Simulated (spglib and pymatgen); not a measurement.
Space group Pnma (No. 62); a = 14.6872 Å, b = 4.0898 Å, c = 11.7833 Å, α = β = γ = 90.00°

```json
[
 {"atom": "Sr", "site": "4c", "symmetry": ".m.", "x": "0.1733", "y": "0.2500", "z": "0.1914"},
 {"atom": "Sr", "site": "4c", "symmetry": ".m.", "x": "0.3833", "y": "0.2500", "z": "0.3692"},
 {"atom": "Sr", "site": "4c", "symmetry": ".m.", "x": "0.1455", "y": "0.2500", "z": "0.5584"},
 {"atom": "B", "site": "4c", "symmetry": ".m.", "x": "0.2453", "y": "0.2500", "z": "0.8835"},
 {"atom": "C", "site": "4c", "symmetry": ".m.", "x": "0.2193", "y": "0.2500", "z": "0.7653"},
 {"atom": "N", "site": "4c", "symmetry": ".m.", "x": "0.2479", "y": "0.7500", "z": "0.4991"},
 {"atom": "Cl", "site": "4c", "symmetry": ".m.", "x": "0.0379", "y": "0.7500", "z": "0.1090"},
 {"atom": "Cl", "site": "4c", "symmetry": ".m.", "x": "0.4996", "y": "0.2500", "z": "0.1390"}
]
```

**Question.** List the strongest reflections for Mo Kα radiation (λ = 0.71073 Å).

**Answer.** Simulated powder pattern, Mo Kα, λ = 0.71073 Å (kinematic, ideal powder, no thermal factors, no anomalous dispersion; the 30 strongest lines at most, above 1 %, up to 2θ = 45°):

```csv
2θ (°),I/Imax (%),hkl
10.55,23,(011)
10.75,20,(103)
10.91,15,(111)
11.11,10,(400)
11.78,36,(203)
12.46,9.5,(112)
13.32,40,(303)
13.46,39,(311)
13.86,8.4,(004)
14.74,100,(312)
14.94,8.5,(204)
14.95,31,(410)
17.05,9.0,(601)
17.48,8.6,(511)
17.99,17,(214)
18.49,9.6,(512)
20.02,29,(020)
20.04,19,(015)
20.24,18,(115)
20.71,14,(702)
21.04,11,(106)
22.97,9.3,(415)
23.29,12,(223)
24.12,16,(323)
24.33,9.2,(713)
28.23,8.9,(623)+(10 0 1)
28.96,9.9,(722)
29.20,8.5,(126)
30.25,16,(218)
32.19,10,(332)
```

The structure is the DFT-relaxed one (GGA, GGA+U or r2SCAN) of Materials Project entry mp-616577. Analysis: spglib and pymatgen, 0.01 Å.
